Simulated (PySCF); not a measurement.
Gas-phase reaction: SnH3Cl + HCl ⇌ SnCl2 + 2 H2

Method: PySCF energies (xtb for GFN2) plus ideal-gas RRHO corrections (1 bar). † marks an energy on the PBE0/def2-TZVP geometry and frequencies; other levels use their own. MP2 and CCSD(T) freeze the core. All species are closed-shell singlets. Sn: scalar-relativistic def2 core potential, no spin-orbit coupling. SnH3Cl: computed as isolated molecules; such fragments, hydroxides, amides, oligomers or adducts are transient or little studied in the gas. MP2 isn't extrapolated to the basis-set limit; its ΔH°(298 K) is -76.1 kJ in def2-SVP and -107.4 kJ in def2-TZVPP. CCSD(T) isn't extrapolated to the basis-set limit; its ΔH°(298 K) is -73.6 kJ in def2-SVP and -85.4 kJ in def2-TZVPP. The harmonic model lacks anharmonicity and excited electronic states, which grow with temperature; levels with a mode under 35 cm⁻¹ are left out. Soft modes under 120 cm⁻¹ make the harmonic entropy rough for SnCl2.

| level | ΔE electronic, kJ | ΔH°(298 K), kJ | ΔS°(298 K), J/K | ΔG°(1400 K), kJ |
|---|---|---|---|---|
| CCSD(T)/def2-SVP† | -67 | -74 | 104 | -228 |
| GFN2-xTB | -197 | -202 | 105 | -355 |
| HF/def2-TZVP† | -73 | -80 | 104 | -234 |
| MP2/def2-SVP† | -69 | -76 | 104 | -231 |
| MP2/def2-TZVPP† | -100 | -107 | 104 | -262 |
| PBE/def2-TZVP† | -115 | -122 | 104 | -276 |
| PBE0/def2-QZVP† | -88 | -95 | 104 | -249 |
| r2SCAN/def2-TZVP† | -105 | -112 | 104 | -266 |
| ωB97M-V/def2-TZVP† | -91 | -98 | 104 | -252 |
ΔH° is lowest at GFN2-xTB and highest at CCSD(T)/def2-SVP†. No reference value is set beside these.
